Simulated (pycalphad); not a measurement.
All values are pycalphad results on the COST 507 light-alloy database (1999) (1 atm), not direct measurements. No gas phase is included, though pure Zn would boil below 1400 K. The data set is of 1999 and partly superseded. Phase fractions are per mole of atoms.

Problem. Give the equilibrium state of Cr-2.527Zn (wt.%) at 1400 K.

Solution. bcc, fraction 0.976, with <0.01 Zn wt.%; liquid, fraction 0.024, with 88.3 Zn wt.%.

Problem. Give the equilibrium state of Cr-2.527Zn (wt.%) at 600 K.

Solution. bcc, fraction 0.978, with 0.01 Zn wt.%; CRZN13, fraction 0.022, with 94.2 Zn wt.%.

Database names, with the compositions (at.%) that they take in these runs: CRZN13: Zn 93 Cr 7.
